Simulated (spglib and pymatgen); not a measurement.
## CsH5N2 in Pnma

```cif
data_H20Cs4N8
_chemical_formula_sum 'Cs4 H20 N8'
_space_group_name_H-M_alt 'Pnma'
_space_group_IT_number 62
_space_group_name_Hall '-P 2ac 2n'
_cell_length_a 7.04869
_cell_length_b 5.73243
_cell_length_c 10.28280
_cell_angle_alpha 90.000
_cell_angle_beta 90.000
_cell_angle_gamma 90.000
loop_
_space_group_symop_operation_xyz
  'x, y, z'
  '-x, -y, -z'
  '-x+1/2, -y, z+1/2'
  'x+1/2, y, -z+1/2'
  'x+1/2, -y+1/2, -z+1/2'
  '-x+1/2, y+1/2, z+1/2'
  '-x, y+1/2, -z'
  'x, -y+1/2, z'
loop_
_atom_site_label
_atom_site_type_symbol
_atom_site_symmetry_multiplicity
_atom_site_Wyckoff_symbol
_atom_site_fract_x
_atom_site_fract_y
_atom_site_fract_z
_atom_site_occupancy
Cs1 Cs 4 c 0.29530 0.25000 0.08382 1
H1 H 4 c 0.23424 0.25000 0.36430 1
H2 H 4 c 0.38769 0.25000 0.47893 1
H3 H 4 c 0.23310 0.75000 0.24703 1
H4 H 8 d 0.09471 0.10036 0.81160 1
N1 N 4 c 0.37934 0.25000 0.37884 1
N2 N 4 c 0.12151 0.25000 0.75634 1
```

Question: Do the factor-group analysis of the Γ-point phonons.

Answer: Point group mmm, 32 atoms in the primitive cell, 96 modes. Γ = 15Ag + 9B1g + 15B2g + 9B3g + 9Au + 15B1u + 9B2u + 15B3u. Acoustic: B1u + B2u + B3u. IR active: 14B1u + 8B2u + 14B3u. Raman active: 15Ag + 9B1g + 15B2g + 9B3g. Silent: 9Au. (Labels as in phonopy's character tables, standard setting.)

Question: Can this crystal be polar, piezoelectric or chiral, and how many independent tensor components has it?

Answer: 
```
Property                                                                                Value
------------------------  -------------------------------------------------------------------
Point group                                                                               mmm
Centre of inversion                                                                       yes
Chiral (Sohncke) group                                                                     no
Spontaneous polarisation                                                            forbidden
Dielectric tensor                                       3 independent; non-zero ε11, ε22, ε33
Piezoelectric tensor                                                                 all zero
Elastic tensor            9 independent; non-zero C11, C12, C13, C22, C23, C33, C44, C55, C66
```

(Cartesian frame: a along x, b in the xy plane; Voigt indices.)

Coordinates from mp-1184037 of the Materials Project (computed, not measured). Worked out with spglib and pymatgen to 0.01 Å.
